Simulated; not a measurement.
# Habitual settings against a tight run: PbCl2 (P4_2/mnm, 6 atoms in the cell)

Self-consistent single point.

```
PbCl2
1.0
    6.87336     0.00000     0.00000
    0.00000     6.87336     0.00000
    0.00000     0.00000     4.51726
Pb Cl
2 4
Direct
  0.00000   0.00000   0.00000
  0.50000   0.50000   0.50000
  0.30291   0.30291   0.00000
  0.69709   0.69709   0.00000
  0.19709   0.80291   0.50000
  0.80291   0.19709   0.50000
```

Method: LDA (PW92), default PAW files made with PBE (plane waves).

Base settings: basis.ecutwfc = 420 eV; kpoints.mp_grid.grid = 3 3 4; hamiltonian.xc = lda; hamiltonian.pseudopotentials = {kind: paw} (the program's default PAW files); scf.occupations.method = fixed.

Tight run (finer mesh or higher cutoff; not a proven limit): basis.ecutwfc: 420 eV → 590 eV; kpoints.mp_grid.grid: 3 3 4 → 5 5 6; scf.convergence.dr2_threshold: default (1e-07 eV) → 1e-09 eV. It gave top of the valence band (on the code's own zero) 1.43 eV; gap on the k-point mesh 2.93 eV; pressure -3.70 GPa; largest force (vector length) 0.114 eV/Å.

Quick runs, as changes from the base:
- A: the base itself
- B: basis.ecutwfc: 420 eV → 250 eV; kpoints.mp_grid.grid: 3 3 4 → 3 3 3; scf.convergence.dr2_threshold: default (1e-07 eV) → 0.001 eV
- C: basis.ecutwfc: 420 eV → 250 eV; kpoints.mp_grid.grid: 3 3 4 → 1 1 1; scf.occupations.method: fixed → gaussian; scf.occupations.width: default → 0.272 eV
- D: basis.ecutwfc: 420 eV → 335 eV; kpoints.mp_grid.grid: 3 3 4 → 2 2 2
- E: basis.ecutwfc: 420 eV → 210 eV; kpoints.mp_grid.grid: 3 3 4 → 4 4 4; scf.occupations.method: fixed → methfessel_paxton; scf.occupations.width: default → 0.5 eV
- F: kpoints.mp_grid.grid: 3 3 4 → 2 2 2; hamiltonian.xc: lda → b3lyp [B3LYP]
- G: kpoints.mp_grid.grid: 3 3 4 → 3 3 3; hamiltonian.xc: lda → hse06 [HSE06]

Dashes: energy of F, G, another energy zero; count of F, G, another kind of functional, whose work the count does not hold.

Gaps are read on each run's own mesh, which may miss the band edges.

† marks runs with another functional, U, potentials or spin treatment: their distance from the tight run is not a convergence error alone.

The count of work is k-points × plane waves × bands × iterations; it is no time. 

Pressures in the table are the program's without its Pulay estimate, at a fixed set of plane waves; the tight run's value above holds the estimate.

The starting cell comes from a database of computed structures (which also holds hypothetical and non-ambient phases and stackings), without a prior relaxation at this level. Its lattice was rescaled by a random factor within 2.5 % of one. Spin-orbit coupling is off. In the base run, with a pressure of about -4 GPa the cell is away from its equilibrium volume at this level.

| run | energy less tight (meV/atom) | pressure less tight (GPa) | largest miss in a force vector (eV/Å) | gap on the mesh less tight (eV) | count of work / tight |
|---|---|---|---|---|---|
| A | 0.7 | 0.00 | 0.001 | -0.027 | 0.17 |
| B | 241.3 | -8.17 | 0.002 | 0.062 | 0.052 |
| C | 594.1 | -4.81 | 0.840 | -0.076 | 0.010 |
| D | 14.0 | -0.10 | 0.004 | 0.095 | 0.080 |
| E | 1323.3 | -33.51 | 0.009 | 0.114 | 0.15 |
| F† | – | 3.58 | 0.077 | 1.570 | – |
| G† | – | 2.35 | 0.048 | 1.183 | – |

Among the runs at the tight run's level, the energy misses run from 0.7 to 1323.3 meV/atom.

Left out of this page: 1 run of the series outside the window shown, repeating another row's setting, or not comparable.

Keys are those of the program.
